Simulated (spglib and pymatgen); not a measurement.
# MnO$_{2}$ in P-3m1

```cif
data_MnO2
_chemical_formula_sum 'Mn1 O2'
_space_group_name_H-M_alt 'P-3m1'
_space_group_IT_number 164
_space_group_name_Hall '-P 3 2"'
_cell_length_a 2.85658
_cell_length_b 2.85658
_cell_length_c 4.60137
_cell_angle_alpha 90.000
_cell_angle_beta 90.000
_cell_angle_gamma 120.000
loop_
_atom_site_label
_atom_site_type_symbol
_atom_site_symmetry_multiplicity
_atom_site_Wyckoff_symbol
_atom_site_fract_x
_atom_site_fract_y
_atom_site_fract_z
_atom_site_occupancy
Mn1 Mn 1 b 0.00000 0.00000 0.50000 1
O1 O 2 d 0.66667 0.33333 0.29371 1
```

Problem. Do the factor-group analysis of the Γ-point phonons.

Solution. Point group -3m, 3 atoms in the primitive cell, 9 modes. Γ = A1g + Eg + 2A2u + 2Eu. Acoustic: A2u + Eu. IR active: A2u + Eu. Raman active: A1g + Eg. Silent: none. (Labels as in phonopy's character tables, standard setting.)

Problem. State what symmetry allows for the dielectric, piezoelectric and elastic tensors.

Solution. 
```
Item                                                                                                  Result
------------------------  ----------------------------------------------------------------------------------
Point group                                                                                              -3m
Centre of inversion                                                                                      yes
Chiral (Sohncke) group                                                                                    no
Spontaneous polarisation                                                                           forbidden
Dielectric tensor                                                      2 independent; non-zero ε11, ε22, ε33
Piezoelectric tensor                                                                                all zero
Elastic tensor            6 independent; non-zero C11, C12, C13, C14, C22, C23, C24, C33, C44, C55, C56, C66
```

(Cartesian frame: a along x, b in the xy plane; Voigt indices.)

The structure is the DFT-relaxed one (GGA, GGA+U or r2SCAN) of Materials Project entry mp-25223. (spglib and pymatgen; tolerance 0.01 Å.)
